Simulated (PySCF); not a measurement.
Gas-phase reaction: H3SiSiCl3 = SiHCl + SiH2Cl2

Energies from PySCF (xtb for GFN2), thermal terms from the rigid-rotor harmonic-oscillator model, ideal gas at 1 bar. † marks an energy on the PBE0/def2-TZVP geometry and frequencies; other levels use their own. MP2 freezes the core. 6-31G* has spherical d functions here. All species are closed-shell singlets. B3LYP is the form with VWN-RPA correlation. H3SiSiCl3, SiHCl: computed as isolated molecules; such fragments, hydroxides, amides, oligomers or adducts are transient or little studied in the gas. MP2 isn't extrapolated to the basis-set limit.

```
level               ΔH°(298 K), kJ
------------------  --------------
B3LYP/6-31G*                   174
B3LYP/def2-TZVP†        (withheld)
BLYP/def2-TZVP†                156
GFN2-xTB                       104
HF/6-31G*                      161
HF/def2-TZVP†                  164
MP2/def2-TZVPP†                205
PBE/def2-SVP                   201
PBE0/def2-TZVP          (withheld)
LDA/def2-TZVP†          (withheld)
ωB97M-V/def2-TZVP†      (withheld)
```

Q: Some entries are withheld; supply them.

A: 
- B3LYP/def2-TZVP†, ΔH°(298 K), kJ: 170
- PBE0/def2-TZVP, ΔH°(298 K), kJ: 202
- LDA/def2-TZVP†, ΔH°(298 K), kJ: 229
- ωB97M-V/def2-TZVP†, ΔH°(298 K), kJ: 187
